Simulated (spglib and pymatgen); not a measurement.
Simulated powder pattern, Cu Kα1, λ = 1.54056 Å (kinematic, ideal powder, no thermal factors, no anomalous dispersion; the 14 strongest lines at most, above 1 %, up to 2θ = 90°):

| 2θ (°) | I/Imax (%) |
|---|---|
| 10.39 | 26 |
| 27.76 | 18 |
| 29.77 | 40 |
| 30.36 | 22 |
| 30.53 | 100 |
| 32.18 | 22 |
| 33.10 | 13 |
| 33.54 | 13 |
| 33.73 | 24 |
| 35.35 | 15 |
| 41.22 | 15 |
| 43.17 | 50 |
| 46.12 | 18 |
| 55.87 | 14 |

Q: To which candidate does the pattern belong?
A. Er4I5, C2/m (No. 12), a = 18.5155 Å, b = 3.9327 Å, c = 8.7529 Å, α = γ = 90.00°, β = 103.67°
B. CuI, Cmcm (No. 63), a = 7.4663 Å, b = 7.4222 Å, c = 4.3070 Å, α = β = γ = 90.00°
C. CrI3, P3₁12 (No. 151), a = b = 6.9685 Å, c = 20.7559 Å, α = β = 90.00°, γ = 120.00°
D. CdI2, R3m, hexagonal axes (No. 160), a = b = 4.2906 Å, c = 131.0520 Å, α = β = 90.00°, γ = 120.00°

A: A, Er4I5, C2/m (No. 12), a = 18.5155 Å, b = 3.9327 Å, c = 8.7529 Å, α = γ = 90.00°, β = 103.67°

Other candidates: CdI2, DFT-relaxed, Materials Project mp-1188728; CuI, DFT-relaxed, Materials Project mp-1007922; CrI3, DFT-relaxed, Materials Project mp-1213805.

Structure: Materials Project mp-541637, relaxed with DFT. (spglib and pymatgen; tolerance 0.01 Å.)
